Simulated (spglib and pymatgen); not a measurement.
# NiTe: a form to analyse

```cif
data_Ni6Te6
_chemical_formula_sum 'Ni6 Te6'
_space_group_name_H-M_alt 'R-3m :H'
_space_group_IT_number 166
_space_group_name_Hall '-R 3 2"'
_cell_length_a 3.86033
_cell_length_b 3.86033
_cell_length_c 20.05844
_cell_angle_alpha 90.000
_cell_angle_beta 90.000
_cell_angle_gamma 120.000
loop_
_atom_site_label
_atom_site_type_symbol
_atom_site_symmetry_multiplicity
_atom_site_Wyckoff_symbol
_atom_site_fract_x
_atom_site_fract_y
_atom_site_fract_z
_atom_site_occupancy
Ni1 Ni 6 c 0.00000 0.00000 0.13128 1
Te1 Te 6 c 0.00000 0.00000 0.25603 1
```

**Question.** Which lines does a powder of this crystal give with neutron radiation (λ = 1.5401 Å)?

**Answer.** Simulated powder pattern, neutron, λ = 1.5401 Å (kinematic, ideal powder, no thermal factors, coherent scattering alone; the 30 strongest lines at most, above 1 %, up to 2θ = 90°):

| 2θ (°) | d (Å) | I/Imax (%) | hkl |
|---|---|---|---|
| 13.23 | 6.686 | 79 | (0003) |
| 27.01 | 3.298 | 49 | (1 0 -1 1) |
| 28.10 | 3.172 | 43 | (0 1 -1 2) |
| 32.14 | 2.782 | 15 | (1 0 -1 4) |
| 34.90 | 2.568 | 30 | (0 1 -1 5) |
| 41.46 | 2.176 | 53 | (1 0 -1 7) |
| 45.15 | 2.006 | 97 | (0 1 -1 8) |
| 47.03 | 1.930 | 100 | (1 1 -2 0) |
| 49.07 | 1.854 | 40 | (1 1 -2 3) |
| 53.19 | 1.720 | 27 | (1 0 -1 10) |
| 54.86 | 1.672 | 7.8 | (1 1 -2 6)+(0 0 0 12) |
| 55.07 | 1.666 | 14 | (0 2 -2 1) |
| 55.68 | 1.649 | 13 | (2 0 -2 2) |
| 57.51 | 1.601 | 15 | (0 1 -1 11) |
| 59.88 | 1.543 | 12 | (2 0 -2 5) |
| 64.46 | 1.444 | 26 | (0 2 -2 7) |
| 66.69 | 1.401 | 6.8 | (1 0 -1 13) |
| 67.24 | 1.391 | 52 | (2 0 -2 8) |
| 70.32 | 1.337 | 12 | (0 0 0 15) |
| 73.69 | 1.284 | 17 | (0 2 -2 10) |
| 75.27 | 1.261 | 17 | (2 1 -3 1) |
| 75.79 | 1.254 | 16 | (1 2 -3 2) |
| 77.36 | 1.232 | 9.9 | (2 0 -2 11) |
| 77.87 | 1.225 | 7.2 | (2 1 -3 4) |
| 79.42 | 1.205 | 17 | (1 2 -3 5) |
| 81.99 | 1.174 | 30 | (1 0 -1 16) |
| 83.52 | 1.156 | 38 | (2 1 -3 7) |
| 86.07 | 1.128 | 78 | (1 2 -3 8) |
| 87.42 | 1.114 | 49 | (3 0 -3 0)+(0 0 0 18) |
| 88.94 | 1.099 | 74 | (1 1 -2 15)+(3 0 -3 3) |

Coordinates from mp-10264 of the Materials Project (computed, not measured). By spglib and pymatgen, symprec 0.01 Å.
